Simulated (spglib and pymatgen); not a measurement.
Y2Mo2O7 in Fd-3m

Space group Fd-3m, origin choice 1 (No. 227); a = 10.4235 Å, b = 10.4235 Å, c = 10.4235 Å, α = 90.00°, β = 90.00°, γ = 90.00°

| atom | site | symmetry | x | y | z |
|---|---|---|---|---|---|
| Y | 16c | .-3m | 0.1250 | 0.1250 | 0.1250 |
| Mo | 16d | .-3m | 0.6250 | 0.6250 | 0.6250 |
| O | 8a | -43m | 0.0000 | 0.0000 | 0.0000 |
| O | 48f | 2.mm | 0.0000 | 0.0000 | 0.2869 |

Decompose the zone-centre vibrations into irreducible representations and say which are IR or Raman active.

Point group m-3m, 22 atoms in the primitive cell, 66 modes. Γ = A1g + Eg + 2T1g + 4T2g + 3A2u + 3Eu + 8T1u + 4T2u. Acoustic: T1u. IR active: 7T1u. Raman active: A1g + Eg + 4T2g. Silent: 2T1g + 3A2u + 3Eu + 4T2u. (Labels as in phonopy's character tables, standard setting.)

Structure: Materials Project mp-18265, relaxed with DFT. (spglib and pymatgen; tolerance 0.01 Å.)
